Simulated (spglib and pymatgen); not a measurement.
KFeCl₃: one structure

Data:

```cif
data_Cl12Fe4K4
_chemical_formula_sum 'K4 Fe4 Cl12'
_space_group_name_H-M_alt 'P 1'
_space_group_IT_number 1
_cell_length_a 8.86235
_cell_length_b 3.89085
_cell_length_c 14.29641
_cell_angle_alpha 90.000
_cell_angle_beta 90.000
_cell_angle_gamma 90.000
loop_
_space_group_symop_operation_xyz
  'x, y, z'
loop_
_atom_site_label
_atom_site_type_symbol
_atom_site_fract_x
_atom_site_fract_y
_atom_site_fract_z
_atom_site_occupancy
K1 K 0.55743 0.75000 0.17209 1
K2 K 0.44257 0.25000 0.82791 1
K3 K 0.94257 0.25000 0.67209 1
K4 K 0.05743 0.75000 0.32791 1
Fe1 Fe 0.83829 0.75000 0.94810 1
Fe2 Fe 0.16171 0.25000 0.05190 1
Fe3 Fe 0.66171 0.25000 0.44810 1
Fe4 Fe 0.33829 0.75000 0.55190 1
Cl1 Cl 0.52042 0.25000 0.59620 1
Cl2 Cl 0.47958 0.75000 0.40380 1
Cl3 Cl 0.97958 0.75000 0.09620 1
Cl4 Cl 0.02042 0.25000 0.90380 1
Cl5 Cl 0.68261 0.25000 0.00581 1
Cl6 Cl 0.31739 0.75000 0.99419 1
Cl7 Cl 0.81739 0.75000 0.50581 1
Cl8 Cl 0.18261 0.25000 0.49419 1
Cl9 Cl 0.73236 0.75000 0.79736 1
Cl10 Cl 0.26764 0.25000 0.20264 1
Cl11 Cl 0.76764 0.25000 0.29736 1
Cl12 Cl 0.23236 0.75000 0.70264 1
```

Task: Determine the space group and list the independent atoms.

Result: Orthorhombic, point group mmm, Pearson symbol oP20; the primitive cell holds 20 atoms. Sites, in one of the equivalent choices of origin:

Space group Pnma (No. 62); a = 8.862 Å, b = 3.891 Å, c = 14.296 Å, α = β = γ = 90.00°

```json
[
 {"atom": "K", "site": "4c", "symmetry": ".m.", "x": "0.0574", "y": "0.7500", "z": "0.3279"},
 {"atom": "Fe", "site": "4c", "symmetry": ".m.", "x": "0.1617", "y": "0.2500", "z": "0.0519"},
 {"atom": "Cl", "site": "4c", "symmetry": ".m.", "x": "0.0204", "y": "0.2500", "z": "0.9038"},
 {"atom": "Cl", "site": "4c", "symmetry": ".m.", "x": "0.1826", "y": "0.2500", "z": "0.4942"},
 {"atom": "Cl", "site": "4c", "symmetry": ".m.", "x": "0.2676", "y": "0.2500", "z": "0.2026"}
]
```

Structure: Materials Project mp-23538, relaxed with DFT. By spglib and pymatgen, symprec 0.01 Å.
